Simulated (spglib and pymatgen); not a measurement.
```cif
data_Br24Na4Rb8Tl4
_chemical_formula_sum 'Rb8 Na4 Tl4 Br24'
_space_group_name_H-M_alt 'Fm-3m'
_space_group_IT_number 225
_space_group_name_Hall '-F 4 2 3'
_cell_length_a 11.39171
_cell_length_b 11.39171
_cell_length_c 11.39171
_cell_angle_alpha 90.000
_cell_angle_beta 90.000
_cell_angle_gamma 90.000
loop_
_atom_site_label
_atom_site_type_symbol
_atom_site_symmetry_multiplicity
_atom_site_Wyckoff_symbol
_atom_site_fract_x
_atom_site_fract_y
_atom_site_fract_z
_atom_site_occupancy
Rb1 Rb 8 c 0.25000 0.25000 0.25000 1
Na1 Na 4 b 0.50000 0.50000 0.50000 1
Tl1 Tl 4 a 0.00000 0.00000 0.00000 1
Br1 Br 24 e 0.00000 0.00000 0.24406 1
```

Question: Decompose the zone-centre vibrations into irreducible representations and say which are IR or Raman active.

Answer: Point group m-3m, 10 atoms in the primitive cell, 30 modes. Γ = A1g + Eg + T1g + 2T2g + 5T1u + T2u. Acoustic: T1u. IR active: 4T1u. Raman active: A1g + Eg + 2T2g. Silent: T1g + T2u. (Labels as in phonopy's character tables, standard setting.)

Question: Can this crystal be polar, piezoelectric or chiral, and how many independent tensor components has it?

Answer: 
```
Quantity                                                                               Result
------------------------  -------------------------------------------------------------------
Point group                                                                              m-3m
Centre of inversion                                                                       yes
Chiral (Sohncke) group                                                                     no
Spontaneous polarisation                                                            forbidden
Dielectric tensor                                       1 independent; non-zero ε11, ε22, ε33
Piezoelectric tensor                                                                 all zero
Elastic tensor            3 independent; non-zero C11, C12, C13, C22, C23, C33, C44, C55, C66
```

(Cartesian frame: a along x, b in the xy plane; Voigt indices.)

Coordinates from mp-1114011 of the Materials Project (computed, not measured). By spglib and pymatgen, symprec 0.01 Å.
